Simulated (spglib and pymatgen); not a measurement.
A powder of Pr(Sn₃Ru₂)₂ is tetragonal.

Simulated powder pattern, Cu Kα, λ = 1.54184 Å (kinematic, ideal powder, no thermal factors, no anomalous dispersion; the 18 strongest lines at most, above 1 %, up to 2θ = 90°):

```csv
2θ (°),I/Imax (%)
15.67,18
30.22,32
30.28,82
31.64,87
36.73,54
40.11,100
40.15,73
41.16,71
41.23,16
41.25,42
45.32,16
52.85,36
55.51,17
56.40,19
59.75,16
62.16,35
72.17,32
83.88,15
```

Problem. What lattice and cell parameters give these lines?

Solution. Centring I, a = 6.921 Å, b = 6.921 Å, c = 9.812 Å, α = 90.00°, β = 90.00°, γ = 90.00°. Lines: 15.67° (101), 30.22° (103), 30.28° (211), 31.64° (202), 36.73° (220), 40.11° (213), 40.15° (301), 41.16° (114), 41.23° (222), 41.25° (310), 45.32° (204), 52.85° (224), 55.51° (323), 56.40° (330), 59.75° (420), 62.16° (413), 72.17° (424), 83.88° (600). The structure behind the pattern has space group I-42m (No. 121); the lines alone need not fix it.

Structure: Materials Project mp-1206351, relaxed with DFT. Worked out with spglib and pymatgen to 0.01 Å.
